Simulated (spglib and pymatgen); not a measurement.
```cif
data_Ag4Bi4Cl24K8
_chemical_formula_sum 'K8 Ag4 Bi4 Cl24'
_space_group_name_H-M_alt 'Fm-3m'
_space_group_IT_number 225
_space_group_name_Hall '-F 4 2 3'
_cell_length_a 10.83159
_cell_length_b 10.83159
_cell_length_c 10.83159
_cell_angle_alpha 90.000
_cell_angle_beta 90.000
_cell_angle_gamma 90.000
loop_
_atom_site_label
_atom_site_type_symbol
_atom_site_symmetry_multiplicity
_atom_site_Wyckoff_symbol
_atom_site_fract_x
_atom_site_fract_y
_atom_site_fract_z
_atom_site_occupancy
K1 K 8 c 0.25000 0.25000 0.25000 1
Ag1 Ag 4 b 0.50000 0.50000 0.50000 1
Bi1 Bi 4 a 0.00000 0.00000 0.00000 1
Cl1 Cl 24 e 0.00000 0.00000 0.25046 1
```

Problem. Decompose the zone-centre vibrations into irreducible representations and say which are IR or Raman active.

Solution. Point group m-3m, 10 atoms in the primitive cell, 30 modes. Γ = A1g + Eg + T1g + 2T2g + 5T1u + T2u. Acoustic: T1u. IR active: 4T1u. Raman active: A1g + Eg + 2T2g. Silent: T1g + T2u. (Labels as in phonopy's character tables, standard setting.)

The structure is the DFT-relaxed one (GGA, GGA+U or r2SCAN) of Materials Project entry mp-1110920. Worked out with spglib and pymatgen to 0.01 Å.
